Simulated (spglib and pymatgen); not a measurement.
## VH in Fm-3m

```cif
data_H4V4
_chemical_formula_sum 'V4 H4'
_space_group_name_H-M_alt 'Fm-3m'
_space_group_IT_number 225
_space_group_name_Hall '-F 4 2 3'
_cell_length_a 3.92751
_cell_length_b 3.92751
_cell_length_c 3.92751
_cell_angle_alpha 90.000
_cell_angle_beta 90.000
_cell_angle_gamma 90.000
loop_
_atom_site_label
_atom_site_type_symbol
_atom_site_symmetry_multiplicity
_atom_site_Wyckoff_symbol
_atom_site_fract_x
_atom_site_fract_y
_atom_site_fract_z
_atom_site_occupancy
V1 V 4 a 0.00000 0.00000 0.00000 1
H1 H 4 b 0.50000 0.50000 0.50000 1
```

How many optical modes are there at Γ, of which symmetry, and which show in IR and Raman spectra?

Point group m-3m, 2 atoms in the primitive cell, 6 modes. Γ = 2T1u. Acoustic: T1u. IR active: T1u. Raman active: none. Silent: none. (Labels as in phonopy's character tables, standard setting.)

Structure: Materials Project mp-1002114, relaxed with DFT. Worked out with spglib and pymatgen to 0.01 Å.
